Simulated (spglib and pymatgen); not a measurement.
```
Gd2Ni7
1.0
    2.47351     1.42808    12.01233
   -2.47351     1.42808    12.01233
    0.00000    -2.85616    12.01233
Gd Ni
4 14
Direct
  0.94912   0.94912   0.94912
  0.05088   0.05088   0.05088
  0.14727   0.14727   0.14727
  0.85273   0.85273   0.85273
  0.72157   0.72157   0.72157
  0.27843   0.27843   0.27843
  0.38789   0.38789   0.38789
  0.61211   0.61211   0.61211
  0.10973   0.60974   0.60974
  0.89027   0.39026   0.39026
  0.60974   0.10973   0.60974
  0.39026   0.89027   0.39026
  0.60974   0.60974   0.10973
  0.39026   0.39026   0.89027
  0.50000   0.00000   0.50000
  0.50000   0.50000   0.00000
  0.00000   0.50000   0.50000
  0.50000   0.50000   0.50000
```

Question: Compute the reciprocal basis b1, b2, b3 (a_i·b_j = 2π δ_ij).

Answer: rows in 1/Å:
```
 1.2701   0.7333   0.1744
-1.2701   0.7333   0.1744
 0.0000  -1.4666   0.1744
```

Zone volume 0.9743 Å⁻³.

Question: How many irreducible k-points remain of a Γ-centred 5×5×5 mesh, with time reversal?

Answer: 19 of 125.

The structure is the DFT-relaxed one (GGA, GGA+U or r2SCAN) of Materials Project entry mp-669713. Worked out with spglib and pymatgen to 0.01 Å.
